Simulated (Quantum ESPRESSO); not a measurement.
Field gradients of Cs$_{2}$RbAlBr$_{6}$ from PBE PAW (JTH datasets; density from pw.x of a modified build of Quantum ESPRESSO, gradients reconstructed from it by a script), 20 Ha, k-mesh 4×4×4 through Γ:

```yaml
crystal:
  lattice:
    - [0.00000, 5.81807, 5.81807]
    - [5.81807, 0.00000, 5.81807]
    - [5.81807, 5.81807, 0.00000]
  atoms:
    - { symbol: Cs, position: [0.75000, 0.75000, 0.75000] }
    - { symbol: Cs, position: [0.25000, 0.25000, 0.25000] }
    - { symbol: Rb, position: [0.50000, 0.50000, 0.50000] }
    - { symbol: Al, position: [0.00000, 0.00000, 0.00000] }
    - { symbol: Br, position: [0.78243, 0.21757, 0.21757] }
    - { symbol: Br, position: [0.21757, 0.78243, 0.78243] }
    - { symbol: Br, position: [0.21757, 0.78243, 0.21757] }
    - { symbol: Br, position: [0.78243, 0.21757, 0.78243] }
    - { symbol: Br, position: [0.21757, 0.21757, 0.78243] }
    - { symbol: Br, position: [0.78243, 0.78243, 0.21757] }
```
The cell comes from the Materials Project (a computed structure). It is Cs2RbAlBr6 in Fm-3m; whether this form has been observed was not checked. Stability against distortions was not tested.

Vzz is the sum of three terms, each taken along its main axis: the smooth valence density, the ions (nucleus and frozen core) with the augmentation charges of all other spheres, and the all-electron minus smooth density in the atom's own sphere. The split hangs on the datasets.  Cores are frozen. Against all-electron runs on small test molecules, this scheme's |Vzz| missed by −5 % on Br.

| site | smooth valence density | ions and other spheres | own sphere | Vzz (a.u.) |
|---|---|---|---|---|
| Br (atoms 5, 6, 7, 8, 9, 10) | -0.073 | 0.135 | ? | ? |

Problem. Some entries are withheld; supply them.

Solution. 
- Br (atoms 5, 6, 7, 8, 9, 10), own sphere: 2.406
- Br (atoms 5, 6, 7, 8, 9, 10), Vzz (a.u.): 2.469
